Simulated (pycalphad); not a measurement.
## Mg-Li-Al at 402 °C

Source of the numbers: pycalphad with the COST 507 light-alloy database (1999); pressure 1 atm. The database dates from 1999; later assessments differ in places, in temperatures and in the compounds included. Phase fractions are per mole of atoms.

**Question.** What is the equilibrium state of Mg-5.046Li-13.81Al (wt.%)?

**Answer.** hcp 0.866 (3.3 Li, 6.7 Al wt.%); ALLI 0.134 (20.1 Li, 74.5 Al wt.%).

**Question.** What is the equilibrium state of Mg-5.115Li-0.2504Al (wt.%)?

**Answer.** hcp 1.000 (5.1 Li, 0.25 Al wt.%).

**Question.** What is the equilibrium state of Mg-2.892Li-18.58Al (wt.%)?

**Answer.** hcp 0.690 (2.2 Li, 11.7 Al wt.%); liquid 0.310 (4.5 Li, 34.4 Al wt.%).

**Question.** What is the equilibrium state of Mg-7.247Li-36.15Al (wt.%)?

**Answer.** liquid 0.393 (4.6 Li, 34.3 Al wt.%); hcp 0.322 (2.2 Li, 11.6 Al wt.%); ALLI 0.285 (19.7 Li, 77.0 Al wt.%).

Database names, with the compositions (at.%) that they take in these runs: ALLI: Li 49 Al 43-49 Mg 2-7.
